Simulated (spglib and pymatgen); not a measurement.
# Lu2CoTe2(SO7)2 in P-1

Space group P-1 (No. 2); a = 5.427 Å, b = 8.076 Å, c = 8.114 Å, α = 112.83°, β = 107.38°, γ = 96.64°

```tsv
atom	site	symmetry	x	y	z
Lu	2i	1	0.1616	0.2326	0.5264
Co	1e	-1	0.5000	0.5000	0.0000
Te	2i	1	0.1323	0.7676	0.1524
S	2i	1	0.5813	0.2822	0.2738
O	2i	1	0.3692	0.1879	0.3139
O	2i	1	0.2907	0.5242	0.5716
O	2i	1	0.7912	0.1784	0.2718
O	2i	1	0.4572	0.2800	0.0834
O	2i	1	0.0996	0.4212	0.8352
O	2i	1	0.4543	0.7017	0.2412
O	2i	1	0.1270	0.9288	0.3951
```

Question: Generate every atomic position in the conventional cell.

Answer: 21 atoms, in fractional coordinates:

```
atom       x       y       z
----  ------  ------  ------
Lu    0.1616  0.2326  0.5264
Lu    0.8384  0.7674  0.4736
Co    0.5000  0.5000  0.0000
Te    0.1323  0.7676  0.1524
Te    0.8677  0.2324  0.8476
S     0.4187  0.7178  0.7262
S     0.5813  0.2822  0.2738
O     0.3692  0.1879  0.3139
O     0.6308  0.8121  0.6861
O     0.2907  0.5242  0.5716
O     0.7093  0.4758  0.4284
O     0.2088  0.8216  0.7282
O     0.7912  0.1784  0.2718
O     0.4572  0.2800  0.0833
O     0.5428  0.7200  0.9167
O     0.0996  0.4212  0.8352
O     0.9004  0.5788  0.1648
O     0.4543  0.7017  0.2412
O     0.5457  0.2983  0.7588
O     0.1270  0.9288  0.3951
O     0.8730  0.0712  0.6049
```

Coordinates from mp-1190475 of the Materials Project (computed, not measured). Analysis: spglib and pymatgen, 0.01 Å.
